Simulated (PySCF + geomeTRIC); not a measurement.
Species: [Zr(OH)4] (charge 0, multiplicity 1).

Question: Give a relaxed geometry from BP86-D3(BJ)/def2-SVP (PySCF + geomeTRIC).

Answer: Several could match; the one computed here: the end point of this relaxation, one of several conformers.
Cartesian coordinates (Å) in one orientation:
```xyz
9

Zr    -0.163     0.261    -0.045
O      1.434     0.768    -1.022
H      2.227     1.032    -1.504
O      0.299    -1.023     1.333
H      0.537    -1.652     2.026
O     -0.946     1.836     0.773
H     -1.357     2.608     1.183
O     -1.442    -0.538    -1.265
H     -2.072    -0.964    -1.859
```
